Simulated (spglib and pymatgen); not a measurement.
Simulated powder pattern, Fe Kα, λ = 1.93735 Å (kinematic, ideal powder, no thermal factors, no anomalous dispersion; the 14 strongest lines at most, above 1 %, up to 2θ = 90°):

```tsv
2θ (°)	I/Imax (%)
14.71	20
31.86	85
40.16	46
41.32	100
42.99	71
45.17	31
50.72	37
58.10	44
62.02	16
67.80	23
73.77	40
76.13	16
76.50	28
86.41	20
```

Q: Pick the candidate that matches the pattern.
(A) Er(TiGa2)2, I4/mmm (No. 139), a = b = 6.6951 Å, c = 5.4152 Å, α = β = γ = 90.00°
(B) TiReSi, P-62m (No. 189), a = b = 6.7779 Å, c = 3.2357 Å, α = β = 90.00°, γ = 120.00°
(C) TiCuSi, Pnma (No. 62), a = 6.1726 Å, b = 3.7271 Å, c = 7.0921 Å, α = β = γ = 90.00°
(D) ErTiSi, P4/nmm, origin choice 1 (No. 129), a = b = 3.9901 Å, c = 7.5665 Å, α = β = γ = 90.00°

A: D, ErTiSi, P4/nmm, origin choice 1 (No. 129), a = b = 3.9901 Å, c = 7.5665 Å, α = β = γ = 90.00°

Other candidates: TiReSi, DFT-relaxed, Materials Project mp-1095145; Er(TiGa2)2, DFT-relaxed, Materials Project mp-11435; TiCuSi, DFT-relaxed, Materials Project mp-20255.

Structure: Materials Project mp-20918, relaxed with DFT. (spglib and pymatgen; tolerance 0.01 Å.)
